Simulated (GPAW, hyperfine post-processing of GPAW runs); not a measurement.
# LiFe3O2F6: isotropic lines and sites in a paramagnetic 7Li spectrum

Calculated values: DFT, revPBE+U, plane-wave PAW, GPAW setups, collinear spin, scalar-relativistic (GPAW), contact and point-dipole shifts scaled to 340 K with Θ = 0 K (a pure Curie law); spin-only moments, above the ordering temperature.

```
Fe F O Li
1.0
     5.27375    0.00000    0.00000
     1.09198    5.24423    0.00000
     0.19931    1.95601    5.72116
Fe F O Li
3 6 2 1
Direct
  0.75265 0.53896 0.62397
  0.25718 0.48210 0.87266
  0.73910 0.49283 0.12259
  0.38465 0.72652 0.58154
  0.84368 0.73701 0.29283
  0.36190 0.70496 0.05912
  0.67056 0.29861 0.44631
  0.10853 0.27781 0.70166
  0.10113 0.24260 0.15574
  0.89523 0.70598 0.83271
  0.62766 0.30068 0.92556
  0.98892 0.98035 0.00364
```

7Li MAS at 2.35 T (38.9 MHz), 62.5 kHz, 340 K; contact and dipolar shift alone, no orbital or quadrupolar part; lines under 1.5 % of the strongest are left out. NMR lines, with heights relative to the strongest:

```csv
position (ppm),intensity
-2272.1,4.4
-664.9,43
942.2,100
2549.4,25
4156.6,12
5763.7,1.5
```

**Question.** Which lines are isotropic ones rather than spinning sidebands, and which Li atoms give them?

Sidebands are spaced by 1607 ppm (the spinning rate over the resonance of 38.9 MHz). An isotropic line need not be the tallest: it is the area-weighted centre of its own family of sidebands, and the one that stays put when the rate is changed. Isotropic shifts: 942 ppm for atom 12 (9 Fe through links of 92 to 99° (10), 162 to 166° (3) and 171° (1)), reduced anisotropy 3246 ppm.

Wall times in the study that this comes from, which may hold more runs than are used here (GPAW, LiFe3O2F6, 12 atoms), all on 4 MPI ranks of Arm Neoverse V1, shared host:

| run | level | k-mesh | cutoff | runs | wall time |
| --- | --- | --- | --- | --- | --- |
| SCF | revPBE+U, spin-polarised | 4×4×4 | 500 eV | 7 | 2 to 3.3 min each |
| relaxation | revPBE+U, spin-polarised | 3×4×3 | 500 eV | 1 | 4.2 min |
| SCF | LDA+U, spin-polarised | 4×4×4 | 500 eV | 1 | 2.3 min |
| SCF | revPBE+U, spin-polarised | 4×4×4 | 650 eV | 1 | 2.8 min |

[Logs are printed without paths, hosts, clocks, repeated set-up lines and the standing remarks that a program may print on its own settings, such as how far it seeks lower states.]

[Hosts, paths, dates, database ids (printed as entryN), source tags and the programs' standing remarks are cut or masked in the printed files.]
